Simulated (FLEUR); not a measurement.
# Magnetic state of NdTl from several starts, part 3 of 3

Wanted: the moments of NdTl and the energy of each order that was tried.

FLEUR MaX-R8.1; PBE with U = 6 eV on Nd f; all-electron FLAPW, Dirac cores, scalar-relativistic bands.

So far, largest spin moment in the muffin-tin sphere (μB): step 2 (order 1, typed as ferro +) 3.15; step 3 (start 2: antiferro q=(0,0,1/2) +-) 3.19; step 4 (start 3: antiferro q=(1/2,1/2,1/2) +-) 3.08.

### 6. Spin–orbit coupling, moments along [001]

Level of this step: PBE with U = 6 eV on Nd f; all-electron FLAPW, Dirac cores, scalar-relativistic bands with spin-orbit coupling (FLEUR).

Spin–orbit coupling ties the spins to the lattice and lets orbital moments form.

A new self-consistent run of the start antiferro q=(0,0,1/2) +-, with the moments along z. Here n_mmp_mat seeds f states of whole m by Hund's three rules. The k list default-1 (kpts.xml, not shown) is a Γ-centred 6×6×3 mesh.

File inp.xml:

```
<?xml version="1.0" encoding="UTF-8" standalone="no"?>
<fleurInput fleurInputVersion="0.39">
   <comment>
      NdTl
   </comment>
   <calculationSetup>
      <cutoffs Kmax="3.6" Gmax="10.8" GmaxXC="10.8" numbands="134"/>
      <scfLoop itmax="130" minDistance="0.0001" maxIterBroyd="15" imix="Anderson" alpha="0.05" precondParam="0.0" spinf="2.0" sdNocoIR="T"/>
      <coreElectrons ctail="T" frcor="F" kcrel="0" coretail_lmax="0"/>
      <xcFunctional name="pbe" relativisticCorrections="F"/>
      <magnetism jspins="2"/>
      <soc l_soc="T" theta="0.0" phi="0.0" spav="F"/>
      <expertModes spex="0" secvar="F"/>
      <geometryOptimization l_f="F" forcealpha="1.0" forcemix="BFGS" epsdisp="0.00001" epsforce="0.00001"/>
      <ldaU l_linMix="F" mixParam="0.05" spinf="1.0"/>
   </calculationSetup>
   <cell>
      <bzIntegration valenceElectrons="54.0" mode="hist" fermiSmearingEnergy="0.00293995">
         <kPointListSelection listName="default-1"/>
         <xi:include xmlns:xi="http://www.w3.org/2001/XInclude" href="kpts.xml"> </xi:include>
      </bzIntegration>
      <xi:include xmlns:xi="http://www.w3.org/2001/XInclude" href="sym.xml"> </xi:include>
      <bulkLattice scale="1.0">
         <bravaisMatrix>
            <row-1>    7.2716661274607990     0.0000000000000000     0.0000000000000000</row-1>
            <row-2>    0.0000000000000000     7.2716661274607990     0.0000000000000000</row-2>
            <row-3>    0.0000000000000000     0.0000000000000000    14.5433322549215980</row-3>
         </bravaisMatrix>
      </bulkLattice>
   </cell>
   <atomSpecies>
      <species name="Neodymium 3.000" element="Nd" atomicNumber="60">
         <mtSphere radius="2.8" gridPoints="925" logIncrement="0.014"/>
         <atomicCutoffs lmax="10" lnonsphr="8"/>
         <electronConfig flipSpins="F">
            <coreConfig>(1s1/2) (2s1/2) (2p1/2) (2p3/2) (3s1/2) (3p1/2) (3p3/2) (4s1/2) (3d3/2) (3d5/2) (4p1/2) (4p3/2) (4d3/2) (4d5/2)</coreConfig>
            <valenceConfig>(5s1/2) (5p1/2) (5p3/2) (6s1/2) (4f5/2) (4f7/2)</valenceConfig>
            <stateOccupation state="(4f5/2)" spinUp="1.2142857142857" spinDown="0.5"/>
            <stateOccupation state="(4f7/2)" spinUp="2.2857142857143" spinDown="0.0"/>
         </electronConfig>
         <energyParameters s="6" p="6" d="5" f="4"/>
         <ldaU l="3" U="6.0" J="0.0" l_amf="F"/>
         <lo type="SCLO" l="0" n="5" eDeriv="0"/>
         <lo type="SCLO" l="1" n="5" eDeriv="0"/>
      </species>
      <species name="Neodymium -3.000" element="Nd" atomicNumber="60">
         <mtSphere radius="2.8" gridPoints="925" logIncrement="0.014"/>
         <atomicCutoffs lmax="10" lnonsphr="8"/>
         <electronConfig flipSpins="F">
            <coreConfig>(1s1/2) (2s1/2) (2p1/2) (2p3/2) (3s1/2) (3p1/2) (3p3/2) (4s1/2) (3d3/2) (3d5/2) (4p1/2) (4p3/2) (4d3/2) (4d5/2)</coreConfig>
            <valenceConfig>(5s1/2) (5p1/2) (5p3/2) (6s1/2) (4f5/2) (4f7/2)</valenceConfig>
            <stateOccupation state="(4f5/2)" spinUp="0.5" spinDown="1.2142857142857"/>
            <stateOccupation state="(4f7/2)" spinUp="0.0" spinDown="2.2857142857143"/>
         </electronConfig>
         <energyParameters s="6" p="6" d="5" f="4"/>
         <ldaU l="3" U="6.0" J="0.0" l_amf="F"/>
         <lo type="SCLO" l="0" n="5" eDeriv="0"/>
         <lo type="SCLO" l="1" n="5" eDeriv="0"/>
      </species>
      <species name="Thallium (Tl)" element="Tl" atomicNumber="81">
         <mtSphere radius="2.8" gridPoints="925" logIncrement="0.015"/>
         <atomicCutoffs lmax="10" lnonsphr="8"/>
         <electronConfig flipSpins="F">
            <coreConfig>(1s1/2) (2s1/2) (2p1/2) (2p3/2) (3s1/2) (3p1/2) (3p3/2) (4s1/2) (3d3/2) (3d5/2) (4p1/2) (4p3/2) (5s1/2) (4d3/2) (4d5/2) (4f5/2) (4f7/2) (5p1/2) (5p3/2)</coreConfig>
            <valenceConfig>(6s1/2) (5d3/2) (5d5/2) (6p1/2) (6p3/2)</valenceConfig>
            <stateOccupation state="(6p1/2)" spinUp="0.166667" spinDown="0.166667"/>
            <stateOccupation state="(6p3/2)" spinUp="0.333333" spinDown="0.333333"/>
         </electronConfig>
         <energyParameters s="6" p="6" d="6" f="5"/>
         <lo type="SCLO" l="2" n="5" eDeriv="0"/>
      </species>
   </atomSpecies>
   <atomGroups>
      <atomGroup species="Neodymium 3.000">
         <relPos label="                   1">.0000000000 .0000000000 .0000000000</relPos>
         <force calculate="T" relaxXYZ="TTT"/>
      </atomGroup>
      <atomGroup species="Neodymium -3.000">
         <relPos label="                   2">.0000000000 .0000000000 1.000/2.000</relPos>
         <force calculate="T" relaxXYZ="TTT"/>
      </atomGroup>
      <atomGroup species="Thallium (Tl)">
         <relPos label="                   3">1.000/2.000 1.000/2.000 1.000/4.000</relPos>
         <relPos label="                   4">1.000/2.000 1.000/2.000 -1.000/4.000</relPos>
         <force calculate="T" relaxXYZ="TTT"/>
      </atomGroup>
   </atomGroups>
   <output dos="F" band="F" slice="F">
      <bandDOS minEnergy="-.5*Htr" maxEnergy="0.5*Htr" sigma="0.015" storeEVData="T"/>
      <plotting iplot="0" polar="F">
         <plot TwoD="T" vec1="  1.0  0.0  0.0" vec2="  0.0  1.0  0.0" vec3="  0.0  0.0  1.0" zero="  0.0  0.0  0.0" file="plot"/>
      </plotting>
      <moessbauerParams electricFieldGradient="F" isomerShift="F" coreHyperfine="F" valenceHyperfine="F"/>
   </output>
</fleurInput>
```

File crystal.txt:

```
NdTl
&input film=F cartesian=F /
3.84800000000  0.00000000000  0.00000000000
0.00000000000  3.84800000000  0.00000000000
0.00000000000  0.00000000000  7.69600000000
1.8897261246
1.0 1.0 1.0

4
60 0.00000000000  0.00000000000  0.00000000000 : 3.000
60 0.00000000000  0.00000000000  0.50000000000 : -3.000
81 0.50000000000  0.50000000000  0.25000000000
81 0.50000000000  0.50000000000  0.75000000000

&soc 0.0000000 0.0000000 /
&kpt div1=6 div2=6 div3=3 gamma=T /
```

The run is started by

```sh
OMP_NUM_THREADS=1 inpgen -f crystal.txt > inpgen.log  # inp.xml is then edited as shown
OMP_NUM_THREADS=1 mpirun -n 4 fleur_MPI > fleur.log
```

Output:

```text
[banner, memory and clock lines left out]
Welcome to FLEUR        (www.flapw.de)
      MaX-Release 8.1          (www.max-centre.eu)

 ========== k-point set info ==========
 Selected k-point list: default-1
 k-point list type: mesh
 0 x 0 x 0
 Number of k points: 24

 [... set-up left out ...]
 Iteration:     1   Distance:      20.34553885 me/bohr^3
 Iteration:     2   Distance:      17.15574751 me/bohr^3
 Iteration:     3   Distance:      12.22603259 me/bohr^3
 Iteration:     4   Distance:       8.64314356 me/bohr^3
 Iteration:     5   Distance:       5.68449422 me/bohr^3
 Iteration:     6   Distance:       2.14012107 me/bohr^3
 Iteration:     7   Distance:       2.04580271 me/bohr^3
 Iteration:     8   Distance:       0.93781155 me/bohr^3
[... lines left out ...]
[... 110 iterations left out ...]
[... lines left out ...]
 Iteration:   125   Distance:       0.01998074 me/bohr^3
 Iteration:   126   Distance:       0.03042733 me/bohr^3
 Iteration:   127   Distance:       0.02490289 me/bohr^3
 Iteration:   128   Distance:       0.02217091 me/bohr^3
 Iteration:   129   Distance:       0.01628924 me/bohr^3
 Iteration:   130   Distance:       0.01496522 me/bohr^3

 ********************************************************************
 Run finished successfully
 Stop message:
   all done
 ********************************************************************

--- out.xml (last complete iteration) ---
<iteration numberForCurrentRun="  130" overallNumber="  130">
         [... left out ...]
         <bandgap value="0.0000352362" units="eV"/>
         <sumValenceSingleParticleEnergies value="-6.2306065066" units="Htr"/>
         <FermiEnergy value="0.3434495533" units="Htr"/>
         [... left out ...]
         <magneticMomentsInMTSpheres units="muBohr">
            <globalMagMoment atomType="1" vec="0.00000   0.00000   3.21786"/>
            <globalMagMoment atomType="2" vec="0.00000   0.00000  -3.21770"/>
            <globalMagMoment atomType="3" vec="0.00000   0.00000  -0.00001"/>
         </magneticMomentsInMTSpheres>
         <orbitalMomentsInMTSpheres units="muBohr">
            <globalMagMoment atomType="1" vec="0.00000   0.00000  -5.87369"/>
            <globalMagMoment atomType="2" vec="0.00000   0.00000   5.87373"/>
            <globalMagMoment atomType="3" vec="0.00000   0.00000   0.00000"/>
         </orbitalMomentsInMTSpheres>
         [... left out ...]
         <totalEnergy value="   -59837.9734374032" units="Htr">
            <sumOfEigenvalues value="   -36911.5309691561">
               <coreElectrons value="-36905.3003626494"/>
               <valenceElectrons value="-6.2306065066"/>
            </sumOfEigenvalues>
         [... left out ...]
            <freeEnergy value="-59837.9760898695"/>
            <extrapolationTo0K value="-59837.9747636364"/>
         </totalEnergy>
         [... left out ...]
         <ldaUDensityMatrixConvergence>
            <distance spin="1" distance="0.001179"/>
            <distance spin="2" distance="0.001170"/>
         </ldaUDensityMatrixConvergence>
         <densityConvergence units="me/bohr^3">
            <chargeDensity spin="1" distance="0.0099698949"/>
            <chargeDensity spin="2" distance="0.0096552878"/>
            <overallChargeDensity distance="0.0149652224"/>
            <spinDensity distance="0.0126999564"/>
         </densityConvergence>
      </iteration>
```

Run time: 13 min. Hardware: 4 MPI ranks of Intel Xeon 6975P-C (Granite Rapids), shared host; peak memory 0.56 GiB.

The run stopped without converging, so none of its numbers is a property of the system.

After 130 cycles the density distance stands at 0.015 me/bohr³, still falling.

### 7. Summary of results

```yaml
lowest_state_found: antiferromagnetic (typed antiferro q=(0,0,1/2) +-)
largest_site_spin_moment: 3.19 μB
next_finished_state: ferromagnetic, 6.34 meV a seeded atom higher
```

The lowest state found is antiferromagnetic, reached from the start antiferro q=(0,0,1/2) +-, with moments up to 3.19 μB. The next finished state costs 6.3 meV a seeded atom. The self-consistent run with spin–orbit coupling gave no result. This is the lowest of 3 finished starts, no proof of the ground state. Open f shells have many stationary orbital fillings, so the state need not be the lowest, and spin-only moments miss the orbital part.

[Logs and program files are shortened in this print: banners, set-up blocks, solver, clock and traceback lines can be left out without a mark of their own.]

[Logs are printed without paths, hosts, clocks, repeated set-up lines and the standing remarks that a program may print on its own settings, such as how far it seeks lower states.]

[Hosts, paths, dates, database ids (printed as entryN), source tags and the programs' standing remarks are cut or masked in the printed files.]

[Where a cell is said to come from a database of computed structures, the database is the Materials Project.]
